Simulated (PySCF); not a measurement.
Gas-phase reaction: 2 InI3 + 6 H = 2 InH3 + 3 I2

Energies from PySCF (xtb for GFN2), thermal terms from the rigid-rotor harmonic-oscillator model, ideal gas at 1 bar. † marks an energy on the PBE0/def2-TZVP geometry and frequencies; other levels use their own. MP2 and CCSD(T) freeze the core. Open shells (unrestricted): H (multiplicity 2); the rest are closed-shell singlets. GFN2 has no spin-polarisation term. I, In: scalar-relativistic def2 core potential, no spin-orbit coupling. InH3: computed as isolated molecules; such fragments, hydroxides, amides, oligomers or adducts are transient or little studied in the gas. MP2 isn't extrapolated to the basis-set limit; its ΔH°(298 K) is -248.3 kJ in def2-SVP and -324.6 kJ in def2-TZVPP. CCSD(T) isn't extrapolated to the basis-set limit; its ΔH°(298 K) is -372.4 kJ in def2-SVP and -463.2 kJ in def2-TZVPP. The harmonic model lacks anharmonicity and excited electronic states, which grow with temperature; levels with a mode under 35 cm⁻¹ are left out. Soft modes under 120 cm⁻¹ make the harmonic entropy rough for InI3.

ΔH° and ΔS° at 298 K: CCSD(T)/def2-SVP† -372 kJ, -248 J/K; GFN2-xTB -711 kJ, -250 J/K; MP2/def2-SVP† -248 kJ, -248 J/K; PBE0/def2-QZVP† -459 kJ, -248 J/K.

Task: With the heat capacities included, give log10 K (1 bar) at 600, 800, 1400, 1600, 2500 K from CCSD(T)/def2-SVP†, GFN2-xTB, MP2/def2-SVP†, PBE0/def2-QZVP†.

Result: 
```
T (K)  CCSD(T)/def2-SVP†  GFN2-xTB  MP2/def2-SVP†  PBE0/def2-QZVP†
-----  -----------------  --------  -------------  ---------------
600                 18.7      48.2            7.9             26.3
800                 10.0      32.1            1.9             15.7
1400                -1.5      11.2           -6.2              1.7
1600                -3.5       7.7           -7.6             -0.7
2500                -8.7      -1.4          -11.3             -6.8
```
